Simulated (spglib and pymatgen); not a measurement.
Simulated powder pattern, Co Kα, λ = 1.79026 Å (kinematic, ideal powder, no thermal factors, no anomalous dispersion; the 14 strongest lines at most, above 1 %, up to 2θ = 90°):

| 2θ (°) | I/Imax (%) |
|---|---|
| 21.58 | 22 |
| 24.47 | 24 |
| 27.68 | 43 |
| 30.35 | 100 |
| 32.23 | 26 |
| 33.78 | 26 |
| 34.54 | 44 |
| 35.81 | 26 |
| 37.00 | 37 |
| 39.95 | 14 |
| 44.99 | 35 |
| 50.11 | 19 |
| 50.61 | 24 |
| 54.93 | 17 |

Question: To which candidate does the pattern belong?
A. Ba2CuP2O9, P2₁/m (No. 11), a = 8.4900 Å, b = 5.8224 Å, c = 9.0474 Å, α = γ = 90.00°, β = 112.20°
B. BaZnP2O7, P-1 (No. 2), a = 5.3806 Å, b = 7.5943 Å, c = 7.6851 Å, α = 102.73°, β = 93.12°, γ = 94.00°
C. BaCuP2O7, P-1 (No. 2), a = 5.2771 Å, b = 7.6675 Å, c = 7.6807 Å, α = 103.60°, β = 91.67°, γ = 95.40°
D. NaCuPO4, P2₁2₁2₁ (No. 19), a = 4.8479 Å, b = 7.3116 Å, c = 9.8383 Å, α = β = γ = 90.00°

Answer: A, Ba2CuP2O9, P2₁/m (No. 11), a = 8.4900 Å, b = 5.8224 Å, c = 9.0474 Å, α = γ = 90.00°, β = 112.20°

Other candidates: BaCuP2O7, DFT-relaxed, Materials Project mp-8851; BaZnP2O7, DFT-relaxed, Materials Project mp-14345; NaCuPO4, DFT-relaxed, Materials Project mp-581303.

Coordinates from mp-1192522 of the Materials Project (computed, not measured). (spglib and pymatgen; tolerance 0.01 Å.)
